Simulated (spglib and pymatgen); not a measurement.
**Cs2NaScBr6 structure problem**

Space group Fm-3m (No. 225); a = 11.275 Å, b = 11.275 Å, c = 11.275 Å, α = 90.00°, β = 90.00°, γ = 90.00°

```json
[
 {"atom": "Cs", "site": "8c", "symmetry": "-43m", "x": "0.2500", "y": "0.2500", "z": "0.2500"},
 {"atom": "Na", "site": "4b", "symmetry": "m-3m", "x": "0.5000", "y": "0.5000", "z": "0.5000"},
 {"atom": "Sc", "site": "4a", "symmetry": "m-3m", "x": "0.0000", "y": "0.0000", "z": "0.0000"},
 {"atom": "Br", "site": "24e", "symmetry": "4m.m", "x": "0.0000", "y": "0.0000", "z": "0.2368"}
]
```

### Question
Which lines does a powder of this crystal give with Co Kα radiation (λ = 1.79026 Å)?

### Answer
Simulated powder pattern, Co Kα, λ = 1.79026 Å (kinematic, ideal powder, no thermal factors, no anomalous dispersion; the 30 strongest lines at most, above 1 %, up to 2θ = 90°):

| 2θ (°) | I/Imax (%) | hkl |
|---|---|---|
| 15.81 | 4.7 | (111) |
| 25.95 | 16 | (220) |
| 31.93 | 100 | (222) |
| 37.03 | 73 | (400) |
| 45.78 | 6.3 | (422) |
| 48.73 | 3.3 | (511)+(333) |
| 53.37 | 50 | (440) |
| 60.28 | 3.7 | (620) |
| 63.55 | 40 | (622) |
| 66.74 | 17 | (444) |
| 69.08 | 2.1 | (551)+(711) |
| 72.90 | 3.8 | (642) |
| 75.15 | 1.8 | (731)+(553) |
| 78.86 | 7.8 | (800) |
| 81.06 | 1.1 | (733) |
| 84.70 | 1.6 | (660)+(822) |
| 87.59 | 17 | (662) |

The structure is the DFT-relaxed one (GGA, GGA+U or r2SCAN) of Materials Project entry mp-1112534. By spglib and pymatgen, symprec 0.01 Å.
